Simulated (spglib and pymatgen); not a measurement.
```cif
data_Ce4Li4O8
_chemical_formula_sum 'Li4 Ce4 O8'
_space_group_name_H-M_alt 'P21/c'
_space_group_IT_number 14
_space_group_name_Hall '-P 2ybc'
_cell_length_a 5.88969
_cell_length_b 6.07216
_cell_length_c 5.81745
_cell_angle_alpha 90.000
_cell_angle_beta 104.062
_cell_angle_gamma 90.000
loop_
_atom_site_label
_atom_site_type_symbol
_atom_site_symmetry_multiplicity
_atom_site_Wyckoff_symbol
_atom_site_fract_x
_atom_site_fract_y
_atom_site_fract_z
_atom_site_occupancy
Li1 Li 4 e 0.33445 0.36751 0.31829 1
Ce1 Ce 4 e 0.79865 0.42750 0.19503 1
O1 O 4 e 0.08959 0.24690 0.01352 1
O2 O 4 e 0.56671 0.13727 0.30634 1
```

**Question.** Compute the powder pattern for neutron radiation (λ = 1.5401 Å).

**Answer.** Simulated powder pattern, neutron, λ = 1.5401 Å (kinematic, ideal powder, no thermal factors, coherent scattering alone; the 30 strongest lines at most, above 1 %, up to 2θ = 90°):

| 2θ (°) | I/Imax (%) | hkl |
|---|---|---|
| 21.47 | 35 | (011) |
| 24.20 | 57 | (-1 1 1) |
| 31.74 | 45 | (-1 0 2) |
| 34.66 | 100 | (210) |
| 34.81 | 29 | (-2 1 1) |
| 35.35 | 92 | (-1 2 1) |
| 38.75 | 32 | (121) |
| 41.69 | 100 | (112) |
| 41.84 | 34 | (-2 1 2) |
| 43.45 | 29 | (220) |
| 43.57 | 28 | (-2 2 1) |
| 43.75 | 50 | (022) |
| 43.80 | 69 | (-1 2 2) |
| 47.61 | 75 | (130) |
| 50.75 | 49 | (013) |
| 50.86 | 45 | (-3 0 2) |
| 53.19 | 33 | (-3 1 2) |
| 56.40 | 29 | (-1 2 3) |
| 56.64 | 28 | (311) |
| 63.32 | 37 | (140) |
| 66.31 | 36 | (-2 0 4) |
| 67.26 | 43 | (410) |
| 67.38 | 34 | (312) |
| 69.84 | 44 | (232) |
| 70.34 | 40 | (042) |
| 74.78 | 42 | (-2 4 2) |
| 80.25 | 27 | (-4 2 3) |
| 82.92 | 42 | (-4 3 2) |
| 83.55 | 41 | (-2 3 4) |
| 85.20 | 43 | (214) |

The structure is the DFT-relaxed one (GGA, GGA+U or r2SCAN) of Materials Project entry mp-8412. By spglib and pymatgen, symprec 0.01 Å.
